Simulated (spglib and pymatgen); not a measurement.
**Dy$_{2}$CdPd$_{2}$ in P4/mbm**

Space group P4/mbm (No. 127); a = b = 7.6786 Å, c = 3.6846 Å, α = β = γ = 90.00°

```csv
atom,site,symmetry,x,y,z
Dy,4h,m.2m,0.3277,0.1723,0.5000
Cd,2a,4/m..,0.0000,0.0000,0.0000
Pd,4g,m.2m,0.1286,0.3714,0.0000
```

**Question.** Do the factor-group analysis of the Γ-point phonons.

**Answer.** Point group 4/mmm, 10 atoms in the primitive cell, 30 modes. Γ = 2A1g + 2A2g + 2B1g + 2B2g + 2Eg + A1u + 3A2u + 2B1u + 6Eu. Acoustic: A2u + Eu. IR active: 2A2u + 5Eu. Raman active: 2A1g + 2B1g + 2B2g + 2Eg. Silent: 2A2g + A1u + 2B1u. (Labels as in phonopy's character tables, standard setting.)

The structure is the DFT-relaxed one (GGA, GGA+U or r2SCAN) of Materials Project entry mp-12977. (spglib and pymatgen; tolerance 0.01 Å.)
